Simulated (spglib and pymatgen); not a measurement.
Total pair distribution g(r) of the ideal crystal, all pairs weighted alike, broadened by a Gaussian of σ = 0.08 Å:

```json
[
 {"r (Å)": "1.5", "g(r)": "0.00"},
 {"r (Å)": "1.6", "g(r)": "0.15"},
 {"r (Å)": "1.7", "g(r)": "1.17"},
 {"r (Å)": "1.8", "g(r)": "1.98"},
 {"r (Å)": "1.9", "g(r)": "0.71"},
 {"r (Å)": "2.0", "g(r)": "0.05"},
 {"r (Å)": "2.1", "g(r)": "0.00"},
 {"r (Å)": "2.2", "g(r)": "0.00"},
 {"r (Å)": "2.3", "g(r)": "0.00"},
 {"r (Å)": "2.4", "g(r)": "0.05"},
 {"r (Å)": "2.5", "g(r)": "0.59"},
 {"r (Å)": "2.6", "g(r)": "2.05"},
 {"r (Å)": "2.7", "g(r)": "2.53"},
 {"r (Å)": "2.8", "g(r)": "2.31"},
 {"r (Å)": "2.9", "g(r)": "1.96"},
 {"r (Å)": "3.0", "g(r)": "0.99"},
 {"r (Å)": "3.1", "g(r)": "0.51"},
 {"r (Å)": "3.2", "g(r)": "0.66"},
 {"r (Å)": "3.3", "g(r)": "0.94"},
 {"r (Å)": "3.4", "g(r)": "1.06"},
 {"r (Å)": "3.5", "g(r)": "1.01"},
 {"r (Å)": "3.6", "g(r)": "1.26"},
 {"r (Å)": "3.7", "g(r)": "1.26"},
 {"r (Å)": "3.8", "g(r)": "0.87"},
 {"r (Å)": "3.9", "g(r)": "0.81"},
 {"r (Å)": "4.0", "g(r)": "0.97"},
 {"r (Å)": "4.1", "g(r)": "1.04"},
 {"r (Å)": "4.2", "g(r)": "0.97"},
 {"r (Å)": "4.3", "g(r)": "1.00"},
 {"r (Å)": "4.4", "g(r)": "0.92"},
 {"r (Å)": "4.5", "g(r)": "0.83"},
 {"r (Å)": "4.6", "g(r)": "0.74"},
 {"r (Å)": "4.7", "g(r)": "0.63"},
 {"r (Å)": "4.8", "g(r)": "0.75"},
 {"r (Å)": "4.9", "g(r)": "0.88"},
 {"r (Å)": "5.0", "g(r)": "0.85"},
 {"r (Å)": "5.1", "g(r)": "0.76"},
 {"r (Å)": "5.2", "g(r)": "1.02"},
 {"r (Å)": "5.3", "g(r)": "1.37"},
 {"r (Å)": "5.4", "g(r)": "1.09"},
 {"r (Å)": "5.5", "g(r)": "0.89"},
 {"r (Å)": "5.6", "g(r)": "1.15"},
 {"r (Å)": "5.7", "g(r)": "1.27"},
 {"r (Å)": "5.8", "g(r)": "1.08"},
 {"r (Å)": "5.9", "g(r)": "1.07"},
 {"r (Å)": "6.0", "g(r)": "1.17"}
]
```

Question: To which candidate does the pair distribution belong?
(A) K3(NiO2)2, Cmcm (No. 63), a = 6.1242 Å, b = 9.1294 Å, c = 10.7078 Å, α = β = γ = 90.00°
(B) K2PbO2, P-1 (No. 2), a = 7.3273 Å, b = 7.5109 Å, c = 9.9760 Å, α = 84.72°, β = 69.93°, γ = 61.17°
(C) K4ZrO4, P-1 (No. 2), a = 6.5537 Å, b = 6.5606 Å, c = 9.7762 Å, α = 72.07°, β = 80.16°, γ = 67.13°
(D) K4CrO4, P-1 (No. 2), a = 6.3080 Å, b = 6.4062 Å, c = 9.3389 Å, α = 72.37°, β = 79.93°, γ = 66.93°

Answer: D, K4CrO4, P-1 (No. 2), a = 6.3080 Å, b = 6.4062 Å, c = 9.3389 Å, α = 72.37°, β = 79.93°, γ = 66.93°

Other candidates: K4ZrO4, DFT-relaxed, Materials Project mp-1211624; K3(NiO2)2, DFT-relaxed, Materials Project mp-27565; K2PbO2, DFT-relaxed, Materials Project mp-556517.

Structure: Materials Project mp-1211715, relaxed with DFT. (spglib and pymatgen; tolerance 0.01 Å.)
